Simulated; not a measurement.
DFT, PBE, plane waves, its soft PAW files of 3 December: Cu(111) slab of 6 layers, 1x1, N adatom, atoms displaced (Cu6N), unrelaxed, 7 atoms. Basis and mesh were picked for this test and aren't claimed converged.

```
Property                                                  Result
------------------------------  --------------------------------
cell                            2.56, 2.56, 22.04 Å; 90, 90, 60°
distance to the nearest atom                      2.12 to 2.53 Å
task                                                single point
k mesh                                                   10×10×1
hamiltonian.xc                                               pbe
kind of files                                                paw
scf.occupations.method                               fermi_dirac
scf.occupations.width                                     0.1 eV
output.forces                                               true
binding of workers (--pin)                                   off
k-point pools (--kpoint-pools)                                 1
memory maximum (--max-ram)                                  8GiB
accuracy                                        medium (default)
basis.precision                                   auto (default)
basis.xc_grid                                        2 (default)
scf.eigensolver.kind                              auto (default)
scf.convergence.dr2_threshold                    1e-07 (default)
scf.lower_state_search                           light (default)
k-points after symmetry                                       52
bands at the start                                            68
electrons                                                    119
plane waves at Γ                                            2479
cutoff (eV)                                                  420
FFT grid                                               18×18×150
symmetry operations                                            1
```

One run each.

All on 4 threads. Base settings, kept where nothing else is said: scf.mixing.algorithm = auto (default), scf.mixing.preconditioner = auto (default) (scf.mixing.beta, scf.mixing.ndim not set). The settings tried:
- scf.mixing.preconditioner = kerker_dos
- scf.mixing.algorithm = anderson
- scf.mixing.algorithm = msr1
- scf.mixing.algorithm = broyden, scf.mixing.beta = 1
- scf.mixing.algorithm = broyden, scf.mixing.beta = 0.1
- scf.mixing.algorithm = broyden
- scf.mixing.preconditioner = local_kerker
- scf.mixing.algorithm = broyden, scf.mixing.preconditioner = kerker
- scf.mixing.preconditioner = none
- scf.mixing.algorithm = broyden, scf.mixing.beta = 0.7
- scf.mixing.ndim = 16
- scf.mixing.algorithm = anderson, scf.mixing.ndim = 4
- scf.mixing.ndim = 4
- scf.mixing.algorithm = anderson, scf.mixing.ndim = 1
- scf.mixing.preconditioner = ldos
- the base settings
- scf.mixing.algorithm = broyden, scf.mixing.beta = 0.3
- scf.mixing.preconditioner = kerker
- scf.mixing.algorithm = broyden, scf.mixing.preconditioner = none
- scf.mixing.algorithm = anderson, scf.mixing.ndim = 16

### Question
Predict which of these converge in the fewest SCF iterations.

### Answer
Fewest SCF iterations, with those close behind: scf.mixing.ndim = 16 (14); the base settings (15); scf.mixing.algorithm = msr1 (15); scf.mixing.preconditioner = ldos (15); scf.mixing.algorithm = broyden, scf.mixing.beta = 0.3 (15); scf.mixing.ndim = 4 (16). Most among those that reach the base run's result: scf.mixing.algorithm = broyden, scf.mixing.preconditioner = kerker (47); scf.mixing.preconditioner = kerker (46). No count from: scf.mixing.algorithm = anderson, scf.mixing.ndim = 1 (unfinished when stopped at the time that we allowed, after 16 SCF iterations). All the others converged. In the base run the program took: scf.mixing.algorithm MSR1, scf.mixing.preconditioner LDOS, scf.eigensolver.kind band_cg, --slots 4.

```
setting                                                             SCF iterations  applications of H to a band        end
------------------------------------------------------------------  --------------  ---------------------------  ---------
scf.mixing.ndim = 16                                                            14                       102930  converged
the base settings                                                               15                       107249  converged
scf.mixing.algorithm = msr1                                                     15                       107249  converged
scf.mixing.preconditioner = ldos                                                15                       107249  converged
scf.mixing.algorithm = broyden, scf.mixing.beta = 0.3                           15                        91973  converged
scf.mixing.ndim = 4                                                             16                       113147  converged
scf.mixing.algorithm = broyden                                                  18                       134289  converged
scf.mixing.algorithm = anderson                                                 18                       139494  converged
scf.mixing.algorithm = broyden, scf.mixing.beta = 0.7                           18                       121912  converged
scf.mixing.algorithm = broyden, scf.mixing.beta = 1                             18                       134289  converged
scf.mixing.algorithm = anderson, scf.mixing.ndim = 16                           18                       130704  converged
scf.mixing.algorithm = anderson, scf.mixing.ndim = 4                            21                       172138  converged
scf.mixing.preconditioner = local_kerker                                        24                       137259  converged
scf.mixing.algorithm = broyden, scf.mixing.preconditioner = none                26                       273547  converged
scf.mixing.preconditioner = none                                                31                       252601  converged
scf.mixing.algorithm = broyden, scf.mixing.beta = 0.1                           34                       179162  converged
scf.mixing.preconditioner = kerker_dos                                          40                       209502  converged
scf.mixing.preconditioner = kerker                                              46                       234420  converged
scf.mixing.algorithm = broyden, scf.mixing.preconditioner = kerker              47                       244664  converged
```

3 planned settings were not run, for want of time.

Keys are those of the program.
